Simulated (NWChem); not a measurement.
Species: C4H4BrF; SMILES F[C@@H]1CC=C1Br

```xyz
10

F      1.5563     1.7752     0.2421
C      0.4223     1.4808    -0.4500
C     -0.8445     2.2893    -0.0581
C     -1.4818     0.9516     0.2467
C     -0.3540     0.2723    -0.0047
Br     0.1290    -1.5207     0.0659
H      0.6566     1.4985    -1.5284
H     -0.6587     2.9247     0.8217
H     -1.3041     2.8912    -0.8594
H     -2.4953     0.6546     0.5219
```
Atoms are numbered in this order, from 1.

Computed with NWChem. Geometry optimised at PBE0/def2-SVP; all other runs use it. This build's default masses of Se (78.918 u) and Br (79.917 u) are each other's, which moves their modes by up to 0.6 %.

```json
[
 {"quantity": "solvation free energy (kcal/mol) in water", "level": "PBE0/def2-SVP, SMD", "value": "-1.6"},
 {"quantity": "vertical ionisation energy, ΔSCF (eV)", "level": "B3LYP/def2-SVP", "value": "9.34"},
 {"quantity": "vertical, lowest excitation, singlet (eV)", "level": "B3LYP/def2-SVPD, TDA", "value": "5.95"},
 {"quantity": "isotropic polarisability (bohr³), static", "level": "B3LYP/def2-SVPD", "value": "69.5"},
 {"quantity": "dipole (D)", "level": "PBE0/def2-SVP", "value": "2.19"},
 {"quantity": "highest harmonic frequency (cm⁻¹)", "level": "PBE0/def2-SVP", "value": "3252"}
]
```
